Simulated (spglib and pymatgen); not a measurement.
Space group Pnma (No. 62); a = 11.7975 Å, b = 4.2693 Å, c = 11.7578 Å, α = 90.00°, β = 90.00°, γ = 90.00°

```
atom  site  symmetry       x       y       z
----  ----  --------  ------  ------  ------
Nd      4c       .m.  0.0605  0.2500  0.1279
Nd      4c       .m.  0.2168  0.2500  0.8043
Nd      4c       .m.  0.3827  0.2500  0.0564
Ni      4c       .m.  0.1285  0.2500  0.3668
Ge      4c       .m.  0.0243  0.7500  0.3126
Ge      4c       .m.  0.3029  0.2500  0.4933
```

**Question.** List the spots of the zero-order Laue zone for the beam along [111].

**Answer.** one of each Friedel pair, out to 0.60 1/Å (kinematic intensities, thin crystal, no double diffraction; above 0.5 % of the strongest):

| hkl | g (1/Å) | d (Å) | I (%) |
|---|---|---|---|
| 1 0 -1 | 0.120 | 8.328 | 4.8 |
| 2 -1 -1 | 0.301 | 3.318 | 32 |
| 1 1 -2 | 0.302 | 3.315 | 5.9 |
| 3 0 -3 | 0.360 | 2.776 | 0.9 |
| 3 -1 -2 | 0.385 | 2.595 | 100 |
| 2 1 -3 | 0.386 | 2.593 | 1.5 |
| 4 0 -4 | 0.480 | 2.082 | 6.5 |
| 1 -2 1 | 0.484 | 2.068 | 1.2 |
| 4 -1 -3 | 0.485 | 2.063 | 6.6 |
| 3 1 -4 | 0.485 | 2.062 | 8.8 |
| 3 -2 -1 | 0.540 | 1.853 | 1.0 |
| 1 2 -3 | 0.540 | 1.851 | 1.0 |
| 5 -1 -4 | 0.592 | 1.690 | 24 |
| 4 1 -5 | 0.592 | 1.689 | 0.9 |
| 5 0 -5 | 0.600 | 1.666 | 10 |
| 4 -2 -2 | 0.603 | 1.659 | 25 |

Structure: Materials Project mp-1210073, relaxed with DFT. (spglib and pymatgen; tolerance 0.01 Å.)
